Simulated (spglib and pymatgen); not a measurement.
The cell below is in an arbitrary setting: basis, origin, orientation and order of atoms are not standard.

```
Eu2In
1.0
   11.33836    -7.27859     2.60534
   -5.68470    -0.19822     4.38541
    8.22070    -9.34457    -1.52939
Eu In
8 4
Direct
  0.20806   0.67132   0.97575
  0.70806   0.25271   0.33926
  0.20806   0.76147   0.70828
  0.70806   0.12173   0.70828
  0.70806   0.74682   0.97575
  0.20806   0.89245   0.33926
  0.20806   0.26736   0.07179
  0.70806   0.34286   0.07179
  0.70806   0.60729   0.66127
  0.20806   0.18189   0.66127
  0.70806   0.83229   0.38627
  0.20806   0.40689   0.38627
```

What is the symmetry of this crystal? Give space group, standard cell and sites.

Orthorhombic, point group mmm, Pearson symbol oP12; the primitive cell holds 12 atoms. Sites, in one of the equivalent choices of origin:

Space group Pnma (No. 62); a = 7.1824 Å, b = 5.5753 Å, c = 10.2788 Å, α = β = γ = 90.00°

```csv
atom,site,symmetry,x,y,z
Eu,4c,.m.,0.0377,0.2500,0.2980
Eu,4c,.m.,0.1801,0.2500,0.9345
In,4c,.m.,0.2127,0.2500,0.6125
```

Coordinates from mp-1095519 of the Materials Project (computed, not measured). Analysis: spglib and pymatgen, 0.01 Å.
